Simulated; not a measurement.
Species: AlF, charge 0, multiplicity 1. 
Coordinates optimised at B3LYP-D3(BJ)/def2-TZVP:
```xyz
2

Al     0.0000     0.0000    -0.6838
F      0.0000     0.0000     0.9878
```
Charge 0, spin multiplicity 1.

Computed values are from the program. Correlated levels leave the core frozen unless marked. UHF or UKS for open shells. No spin-orbit coupling. No relativistic terms. CBS(X,Y): correlation extrapolated as X^-3; Hartree-Fock from the larger set (for Q and 5 zeta extrapolated as (X+1)exp(-9√X)).

### Question
What is the atomisation energy De at CCSD(T)/CBS(cc-pV(Q+d)Z,cc-pV(5+d)Z)?

### Answer
163.4 kcal/mol.

### Question
What is the T1 diagnostic at CCSD/cc-pV(5+d)Z?

### Answer
0.015.

### Question
What is the total energy at CCSD(T)/CBS(cc-pV(Q+d)Z,cc-pV(5+d)Z)?

### Answer
-341.8650 Eh.

### Question
What is the vertical ionisation energy (to the doublet) at CCSD(T)/CBS(aug-cc-pV(T+d)Z,aug-cc-pV(Q+d)Z)?

### Answer
9.71 eV.

### Question
What is the dipole moment at CCSD(T)/aug-cc-pV(D+d)Z?

### Answer
1.53 D.
